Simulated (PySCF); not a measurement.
Gas-phase reaction: 2 N + 3 F2 ⇌ 2 NF3

Energies from PySCF, thermal terms from the rigid-rotor harmonic-oscillator model, ideal gas at 1 bar. 'Table' is the NASA 1993 thermochemical table (part measured, part estimated). After a fit of one offset per element over all species, the range-separated, M06-2X, PBE0/def2-QZVP and CCSD(T)/def2-TZVPP enthalpies, where run, lie to one side of the table for NF3 (-20 kJ/mol): a fault of the table's entry, another state or a shared error of the levels is possible; this was not checked at source. † marks an energy on the PBE0/def2-TZVP geometry and frequencies. MP2 freezes the core. Open shells (unrestricted): N (multiplicity 4); the rest are closed-shell singlets. MP2 isn't extrapolated to the basis-set limit.

PBE/def2-TZVP† gives ΔH°(298 K) = -1359.9 kJ.

**Question.** What does MP2/def2-SVP† give, and where does the table lie?

**Answer.** MP2/def2-SVP†: -1132.3 kJ. Table: -1208.8 kJ.
